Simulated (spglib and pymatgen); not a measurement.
SmGa₄Co: one structure

```yaml
crystal:
  lattice:
    - [2.05030, -7.82334, 0.00000]
    - [2.05030, 7.82334, 0.00000]
    - [0.00000, 0.00000, 6.40446]
  atoms:
    - { symbol: Sm, position: [0.88419, 0.11581, 0.75000] }
    - { symbol: Sm, position: [0.11581, 0.88419, 0.25000] }
    - { symbol: Ga, position: [0.69043, 0.30957, 0.94833] }
    - { symbol: Ga, position: [0.30957, 0.69043, 0.05167] }
    - { symbol: Ga, position: [0.30957, 0.69043, 0.44833] }
    - { symbol: Ga, position: [0.69043, 0.30957, 0.55167] }
    - { symbol: Ga, position: [0.92401, 0.07599, 0.25000] }
    - { symbol: Ga, position: [0.07599, 0.92401, 0.75000] }
    - { symbol: Ga, position: [0.50000, 0.50000, 0.50000] }
    - { symbol: Ga, position: [0.50000, 0.50000, 0.00000] }
    - { symbol: Co, position: [0.77722, 0.22278, 0.25000] }
    - { symbol: Co, position: [0.22278, 0.77722, 0.75000] }
```

Q: Give the reciprocal lattice vectors (with 2π) and the volume of the Brillouin zone.

A: rows in 1/Å:
```
 1.5323  -0.4016   0.0000
 1.5323   0.4016   0.0000
 0.0000   0.0000   0.9811
```

Zone volume 1.207 Å⁻³.

Q: How many irreducible k-points remain of a Γ-centred 6×6×4 mesh, with time reversal?

A: 39 of 144.

The structure is the DFT-relaxed one (GGA, GGA+U or r2SCAN) of Materials Project entry mp-22131. Worked out with spglib and pymatgen to 0.01 Å.
